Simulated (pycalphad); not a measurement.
Computed with pycalphad from the COST 507 light-alloy database (1999), at 1 atm. The database dates from 1999; later assessments differ in places, in temperatures and in the compounds included. Phase fractions are per mole of atoms. Diffusion is slow at the low end, where real alloys seldom reach equilibrium.

Give the equilibrium state of Zr-16.65Sn (at.%) at 752 °C.

SNZR4, fraction 0.814, with 20.0 Sn at.%; HCP_A3, fraction 0.186, with 2.0 Sn at.%.

Give the equilibrium state of Zr-16.65Sn (at.%) at 1352 °C.


```
T = 1625.00 K, P = 101325 Pa, N = 1 mol of atoms
G = -150990 J/mol, H = 15652 J/mol, S = 102.55 J/(mol K)  (SER reference)
chemical potentials (J/mol): Zr -111750, Sn -347429
phase             fraction      x(Zr)      x(Sn)
BCC_A2              0.7995     0.8858     0.1142
SN3ZR5              0.2005     0.6250     0.3750
```

Database names, with the compositions (at.%) that they take in these runs: SN3ZR5: Zr 62 Sn 38; SNZR4: Zr 80 Sn 20. BCC_A2 is bcc; HCP_A3 is hcp.
